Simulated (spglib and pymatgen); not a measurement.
SrCuSeF structure problem

Space group P4/nmm, origin choice 1 (No. 129); a = b = 4.0938 Å, c = 8.9012 Å, α = β = γ = 90.00°

| atom | site | symmetry | x | y | z |
|---|---|---|---|---|---|
| Sr | 2c | 4mm | 0.5000 | 0.0000 | 0.3381 |
| Cu | 2a | -4m2 | 0.0000 | 0.0000 | 0.0000 |
| Se | 2c | 4mm | 0.0000 | 0.5000 | 0.1688 |
| F | 2b | -4m2 | 0.5000 | 0.5000 | 0.5000 |

Q: Compute the powder pattern for neutron radiation (λ = 1.5401 Å).

A: Simulated powder pattern, neutron, λ = 1.5401 Å (kinematic, ideal powder, no thermal factors, coherent scattering alone; the 30 strongest lines at most, above 1 %, up to 2θ = 90°):

```tsv
2θ (°)	d (Å)	I/Imax (%)	hkl
9.93	8.901	3.8	(001)
19.93	4.451	7.0	(002)
29.62	3.013	60	(102)
32.49	2.753	1.0	(111)
37.00	2.427	100	(112)
40.49	2.225	1.5	(004)
43.63	2.072	1.6	(113)
44.20	2.047	68	(200)
46.39	1.955	25	(104)
48.92	1.860	5.3	(202)
51.76	1.764	59	(114)
54.10	1.693	41	(212)
61.48	1.507	3.1	(204)
62.54	1.484	19	(006)
64.29	1.447	37	(220)
66.00	1.414	29	(214)
68.04	1.376	3.2	(222)
69.96	1.343	1.3	(205)
72.35	1.305	14	(302)
76.56	1.243	63	(312)
78.79	1.213	2.2	(224)
79.74	1.201	56	(206)
80.93	1.187	1.3	(313)
82.90	1.163	11	(304)
86.58	1.123	1.0	(225)
86.97	1.119	58	(314)
88.84	1.100	22	(322)
```

Coordinates from mp-21228 of the Materials Project (computed, not measured). Worked out with spglib and pymatgen to 0.01 Å.
